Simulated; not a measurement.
# SiSn2 (model cell, started as cuprite): phonons and vibrational spectra, part 3 of 3

How does SiSn2 (model cell, started as cuprite) vibrate, and is this structure a minimum?

DFT PBEsol, scalar-relativistic, plane waves, PAW.

So far. Step 4 (Relaxing to small forces for the phonons): The forces vanish by symmetry and the pressure is 0.000 GPa, within the tolerances set. The cell now holds 31.97 Å³/atom. Step 5 (Linear response at the zone centre): Before it was imposed, the acoustic sum rule was missed by 8.7e-6 eV/Å². Small misses are needed for a sound result but don't prove that mesh and cutoff are converged. The relaxed cell has a = 5.767 Å (conventional setting).

The structure was built from a prototype and need not be the compound's stable phase.

### 6. The dispersion

Stability and thermal properties need the whole zone. Linear response on a 2×2×2 q mesh gives force constants as far as a supercell of that size would.

input.yaml reads:

```yaml
crystal:
  lattice:
    - [5.7670116997, 0.0, 0.0]
    - [0.0, 5.7670116997, 0.0]
    - [0.0, 0.0, 5.7670116997]
  atoms:
    - { symbol: Si, position: [0.0, 0.0, 0.0] }
    - { symbol: Si, position: [0.5, 0.5, 0.5] }
    - { symbol: Sn, position: [0.25, 0.25, 0.25] }
    - { symbol: Sn, position: [0.75, 0.75, 0.25] }
    - { symbol: Sn, position: [0.75, 0.25, 0.75] }
    - { symbol: Sn, position: [0.25, 0.75, 0.75] }
kpoints:
  mp_grid: { grid: [6, 6, 6] }
hamiltonian:
  xc: pbesol
scf:
  occupations: { method: methfessel_paxton, width: 0.2 }
output:
  eigenvalues: true
phonons:
  method: dfpt
  qmesh: [2, 2, 2]
  temperatures: { t_max: 1000, t_step: 50 }
  qpath:
    path:
      - [[0.0, 0.0, 0.0], [0.0, 0.5, 0.0], [0.5, 0.5, 0.0], [0.0, 0.0, 0.0], [0.5, 0.5, 0.5], [0.0, 0.5, 0.0]]
      - [[0.5, 0.5, 0.5], [0.5, 0.5, 0.0]]
    npoints: 10
```

Run with:

```bash
> dft run input.yaml --threads 8 --pin off --max-ram 14336MiB --backend cpu --events-out ev --progress --plain --runs-dir out
```

Numbers of over 12 decimals in the logs are rounded to 6 here.

The program printed:

```text
Warning: phonons: the dynamical matrix that this run interpolates holds no multipole term above the dipole-dipole one, and a site of this crystal is no centre of inversion, so its interpolated transverse optical and acoustic branches and sound speeds can stay off near Gamma, and the density of states and the thermodynamics with them. What a run solves at a wave vector of phonons.qpoints, Gamma apart, where the deck admits one, is free of this, and under fd what a larger phonons.supercell samples
[...]
Crystal: 6 atoms, lattice volume = 191.802 Å³
Basis set: ecut = 420 eV, 3743 PW (Γ), exchange–correlation on 80×80×80 points (8 copies of the dense FFT grid, shifted against one another)
Bands: 39, of which v1, the nominal top of the filled ones, is band 32 counted from 1 (31 counted from 0)
Symmetry: 48 space group operations
k-points: 20 of 216
[...]
SCF iter   1: F=—  HF=-25037.250331 eV  |F-HF|=—  |Δ(HF+E_count)|=         —  Δρ=4.24e-3  dr2=7.78e-2  ethr=1.77e-3  ⟨swp⟩=9.2  Hψ=3576  notcnv=0
[...]
SCF iter  10: F=-25037.232524 eV  HF=-25037.232524 eV  |F-HF|=7.28e-12  |Δ(HF+E_count)|=  1.82e-11  S|Δr|=    0.00e0  Δρ=2.83e-8  dr2=2.48e-12  ethr=1.00e-12  ⟨swp⟩=11.1  Hψ=4015  notcnv=0
SCF 1 converged in 10 iterations: F = -25037.232524 eV  dr2 = 2.48e-12
[...]
SCF iter   5: F=-25037.232524 eV  HF=-25037.232524 eV  |F-HF|=3.64e-12  |Δ(HF+E_count)|=  7.28e-12  S|Δr|=    0.00e0  Δρ=1.69e-8  dr2=7.22e-13  ethr=1.00e-12  ⟨swp⟩=5.3  Hψ=2350  notcnv=0
SCF 2 converged in 5 iterations: F = -25037.232524 eV  dr2 = 7.22e-13
phonons: the bands overlap, so this run is a metal and interpolates without the dipole-dipole term. If the crystal is really an insulator or semiconductor, its LO-TO splitting is missing
NSCF: frozen V_eff on 20 k-points
[...]
DFPT response loops at q = (0, 0, 0) (fractional): preconditioner auto → Kerker (q_TF=auto, 2.272 Å⁻¹) (partly filled bands, converged f_vac=0.000); β = 1.00, the filter's whole step (`scf.mixing.beta` (0.50) is not read by the response loops under this deck's `scf.mixing.preconditioner`; to damp them name `kerker` or `kerker_dos`, under which they read `scf.mixing.beta`, and type it under 1.00, their step now; both keys bind the ground state too); Broyden in place of MSR1
[...]
SCF converged after 10 iterations
[...]
Free energy (F): -25037.232524 eV
[...]
Internal energy: -25037.222000 eV  (E = F + TS)
E sigma→0 (E₀):  -25037.229893 eV
Entropy (-TS):   -0.010524 eV (-1.754 meV/atom)
Fermi energy:    6.436395 eV
[...]
--- Band table (eV; the first three rows and the last of 20) ---
  k-point 0: bands = [... 28 lower, 4.1347, 4.1347, 4.1412, 7.5352, 7.5352, 7.5352, 7.8708, 7.8708, ... 3 higher]
  k-point 1: bands = [... 28 lower, 4.2635, 4.4436, 5.0200, 6.9783, 6.9783, 7.0077, 7.9312, 8.2396, ... 3 higher]
  k-point 2: bands = [... 28 lower, 4.6460, 5.2467, 6.0929, 6.1694, 6.7195, 6.7195, 7.5173, 7.6522, ... 3 higher]
  k-point 19: bands = [... 28 lower, 5.8798, 6.0990, 6.0990, 6.0990, 8.3797, 8.3797, 8.4744, 8.4744, ... 3 higher]
--- Phonons (Γ-DFPT): 2 representative perturbations + reference (Σ response iterations 6) ---
  ASR residual: 1.845e-5 → 0.000e0 eV/Å²; symmetrization residual: 2.684e-6 eV/Å²
  ASR residual per site (eV/Å²): 3.37e-6 3.37e-6 1.85e-5 1.85e-5 1.85e-5 1.85e-5
[...]
--- Phonons (arbitrary-q DFPT): 4 irreducible q on the 2×2×2 mesh ---
  q = [0.0000, 0.0000, 0.0000] (star 1, of the zone-centre solve; hermiticity 6.66e-7, symmetrization 4.42e-12): -88.44 -88.44 -88.44 -87.08 -87.08 -87.08 -83.16 -83.16 -0.00 0.00 0.00 193.16 269.23 269.23 269.23 354.87 354.87 354.87
  q = [0.0000, 0.0000, -0.5000] (star 3, 4 solved perturbations in 284 linear systems a pass and spin channel, the states on 112 of 216 k-point pairs; hermiticity 8.74e-7, symmetrization 3.59e-10): -85.76 -85.76 -77.61 -77.61 -77.26 -77.26 -62.03 -62.03 -32.26 -32.26 114.60 114.60 261.47 261.47 324.79 324.79 362.79 362.79
[...]
sum rule: each row above includes the acoustic sum rule's correction from the zone centre's row sums; it moved no ω² by more than (0.24 cm⁻¹)²
  mesh force constants: q→R imaginary residual 2.73e-17; ASR residual 1.845e-5 → 0.000e0 eV/Å²; symmetrization residual 7.994e-15 eV/Å²
  interpolated dispersion: 62 rows × 18 modes
  density of states and harmonic sums: on the 12×12×12 q-mesh, interpolated from the force constants of a 2×2×2 supercell (no non-analytic term)
  largest difference from the sums on the solved wave vectors: F 6.57e-2 eV, S 8.62e-5 and C_V 2.16e-5 eV/K
  zero-point energy: 0.130230 eV/cell   skipped modes (ω ≤ 0): 844, of them read as no rigid motion or as one in doubt: 841 (1.001e1 modes/cell left out, lowest -107.71 cm⁻¹)   left out of the sums: 5.56e-1 of the cell's modes: C_V's classical limit lies that fraction below 3 k_B per atom; for a crystal, a wire or a layer, F and S can be off by more, and a phonons.interpolated_qmesh denser along its periods is the remedy for the sampling
```

Wall time 1.9 min (8 threads of Arm Neoverse V2, shared host); peak memory 2.5 GiB; 14 min of CPU time.

This step gave:

```yaml
sum_rule_residual_before_enforcement: 1.85e-5 eV/Å²
lowest_frequency_on_the_path: -107.7 cm⁻¹
highest_frequency_on_the_path_or_at_a_solved_wavevector: 363.1 cm⁻¹
lowest_mode_on_the_q_mesh_acoustic_modes_at_gamma_apart: -107.7 cm⁻¹
```

Frequencies (cm⁻¹) solved at each irreducible wavevector; negative means imaginary. Frequencies by wavevector, by row:

```
q in reciprocal lattice units  star  mode 1  mode 2  mode 3  mode 4  mode 16  mode 17  mode 18
                        0 0 0     1   -88.4   -88.4   -88.4   -87.1    354.9    354.9    354.9
                     0 0 -0.5     3   -85.8   -85.8   -77.6   -77.6    324.8    362.8    362.8
                  0 -0.5 -0.5     3   -91.9   -91.9     -83     -83    320.5    359.7    359.7
               -0.5 -0.5 -0.5     1  -107.7  -107.7  -107.7   -65.7      353      353      353
```

Interpolated from a 2×2×2 q mesh. The phonon branches at the labelled points (cm⁻¹):

```
    point  branch 1  branch 2  branch 3  branch 4  branch 15  branch 16  branch 17  branch 18
        Γ       -88       -88       -88       -87        269        355        355        355
  halfway       -88       -84       -83       -83        292        347        359        359
        X       -86       -86       -78       -78        325        325        363        363
  halfway       -89       -89       -83       -83        322        322        362        362
        M       -92       -92       -83       -83        320        320        360        360
  halfway       -88       -87       -86       -84        299        342        359        361
        Γ       -88       -88       -88       -87        269        355        355        355
  halfway       -96       -96       -80       -77        291        348        358        358
        R      -108      -108      -108       -66        278        353        353        353
  halfway      -100       -97       -84       -77        297        342        356        360
        X       -86       -86       -78       -78        325        325        363        363
jump to R      -108      -108      -108       -66        278        353        353        353
  halfway      -102      -102       -93       -72        293        344        357        357
        M       -92       -92       -83       -83        320        320        360        360
```

Tetrahedra on a 12×12×12 mesh, mean over bins of 5 cm-1. Interpolated from a 2×2×2 q mesh. Table of phonon density of states by wavenumber; read off at these points:

```
wavenumber (cm⁻¹)  phonon density of states (1/cm⁻¹/cell)
             -108                                  0.0114
              -92                                   0.136
              -82                                   0.280
              -78                                   0.162
              -72                                   0.216
              -58                                   0.126
              -42                                       0
              -28                                   0.191
              -12                                  0.0112
                8                                  5.9e-4
               22                                 0.00194
               38                                 0.00433
               52                                 0.00748
               72                                  0.0156
               88                                  0.0207
              102                                 0.00966
              118                                 0.00754
              138                                  0.0245
              152                                  0.0153
              168                                 0.00856
              182                                 0.00379
              202                                       0
              218                                       0
              232                                       0
              248                                       0
              262                                   0.173
              268                                  0.0697
              282                                  0.0101
              298                                  0.0328
              312                                  0.0263
              332                                  0.0339
              348                                  0.0414
              358                                   0.240
              362                                   0.147
```

The partial phonon density of states has structure finer than the step of the table below, so its rows give means over 10 cm⁻¹, whole bins alone (the curve runs from -117 to 384 cm⁻¹). Peaks (cm⁻¹: height): Si -29.1: 0.0342, 260.9: 0.132, 358.6: 0.134; Sn -82.6: 0.223, -29.1: 0.125, 358.6: 0.0580.

Phonopy on the run's constants, 11x11x11 mesh, Gaussian sigma 3.6 cm-1. Interpolated from a 2×2×2 q mesh. Table of partial phonon density of states by wavenumber; means over each step; values in 1/cm⁻¹/cell:

```
wavenumber (cm⁻¹)       Si       Sn
             -110  0.00120   0.0104
             -100  0.00496   0.0608
              -90  0.00597    0.153
              -80  0.00649    0.207
              -70  0.00558    0.178
              -60  0.00251    0.129
              -50   2.5e-4   0.0345
              -40  0.00360   0.0134
              -30   0.0262   0.0971
              -20  0.00901   0.0414
              -10  0.00117  0.00807
                0   1.2e-4   8.9e-4
               10   3.4e-4  0.00130
               20   2.7e-4  0.00135
               30   6.4e-4  0.00248
               40  0.00113  0.00412
               50  0.00159  0.00502
               60  0.00249  0.00749
               70  0.00351  0.00993
               80  0.00569   0.0158
               90  0.00500   0.0138
              100  0.00336  0.00944
              110  0.00178  0.00504
              120  0.00272  0.00809
              130  0.00482   0.0148
              140  0.00555   0.0180
              150  0.00379   0.0136
              160  0.00222  0.00949
              170  0.00121  0.00665
              180   5.3e-4  0.00439
              190   1.0e-4  0.00171
              200   1.5e-6   9.3e-5
              210        0        0
              220        0        0
              230        0        0
              240   3.2e-4   4.5e-6
              250   0.0276   3.8e-4
              260    0.112  0.00106
              270   0.0551   4.4e-4
              280   0.0108  0.00108
              290   0.0182  0.00457
              300   0.0235  0.00717
              310   0.0196  0.00663
              320   0.0110  0.00403
              330   0.0182  0.00717
              340   0.0296   0.0121
              350   0.0432   0.0189
              360    0.104   0.0449
              370   0.0125  0.00531
```

Symmetry leaves 4 wavevectors to solve. The lowest mode among them, the acoustic zeros apart, lies at q = (-0.5, -0.5, -0.5) and is imaginary, 107.7i cm⁻¹, so the energy falls along it.

### 7. Outcome

```yaml
space_group_after_relaxation_within_0p01_a: Pn-3m
volume_per_atom: 32.0 Å³
electronic_character: no gap on this mesh
highest_optical_mode_at_the_zone_centre_no_lo_to_term: 355 cm⁻¹
lowest_optical_zone_centre_mode: -88.4 cm⁻¹
lowest_mode_on_the_q_mesh_acoustic_modes_at_gamma_apart: -108 cm⁻¹
highest_frequency_on_the_path_or_at_a_solved_wavevector: 363 cm⁻¹
imaginary_modes_on_the_2x2x2_q_mesh: yes
```

What this shows: Modes are clearly imaginary (beyond 10i cm⁻¹) at 4 of the 4 irreducible wavevectors, most at q = (-0.5, -0.5, -0.5) (107.7i cm⁻¹), so this structure is not a minimum of the energy. The optical modes at Γ span -88 to 355 cm⁻¹ (negative means imaginary). The highest mode in this list at Γ, 354.9 cm⁻¹, has its largest share on Si (68 % of the kinetic energy). With no gap, or one that is small against the smearing, the frequencies hang on the k mesh and the smearing, most of all near Kohn anomalies. Spin-orbit coupling is left out, which can matter for the heavy elements here. The starting cell was built on a prototype and not taken from a measurement, so the phase need not exist. These are harmonic frequencies at zero temperature: anharmonic shifts, linewidths and thermal expansion are left out.

[Logs are printed without paths, hosts, clocks, repeated set-up lines and the standing remarks that a program may print on its own settings, such as how far it seeks lower states.]

[Hosts, paths, dates, database ids (printed as entryN), source tags and the programs' standing remarks are cut or masked in the printed files.]
